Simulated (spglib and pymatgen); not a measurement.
```cif
data_Ge4Mn4Tm2
_chemical_formula_sum 'Tm2 Mn4 Ge4'
_space_group_name_H-M_alt 'I4/mmm'
_space_group_IT_number 139
_space_group_name_Hall '-I 4 2'
_cell_length_a 4.04053
_cell_length_b 4.04053
_cell_length_c 10.91998
_cell_angle_alpha 90.000
_cell_angle_beta 90.000
_cell_angle_gamma 90.000
loop_
_atom_site_label
_atom_site_type_symbol
_atom_site_symmetry_multiplicity
_atom_site_Wyckoff_symbol
_atom_site_fract_x
_atom_site_fract_y
_atom_site_fract_z
_atom_site_occupancy
Tm1 Tm 2 a 0.00000 0.00000 0.00000 1
Mn1 Mn 4 d 0.00000 0.50000 0.25000 1
Ge1 Ge 4 e 0.00000 0.00000 0.38775 1
```

Q: Decompose the zone-centre vibrations into irreducible representations and say which are IR or Raman active.

A: Point group 4/mmm, 5 atoms in the primitive cell, 15 modes. Γ = A1g + B1g + 2Eg + 3A2u + 3Eu. Acoustic: A2u + Eu. IR active: 2A2u + 2Eu. Raman active: A1g + B1g + 2Eg. Silent: none. (Labels as in phonopy's character tables, standard setting.)

The structure is the DFT-relaxed one (GGA, GGA+U or r2SCAN) of Materials Project entry mp-3985. Worked out with spglib and pymatgen to 0.01 Å.
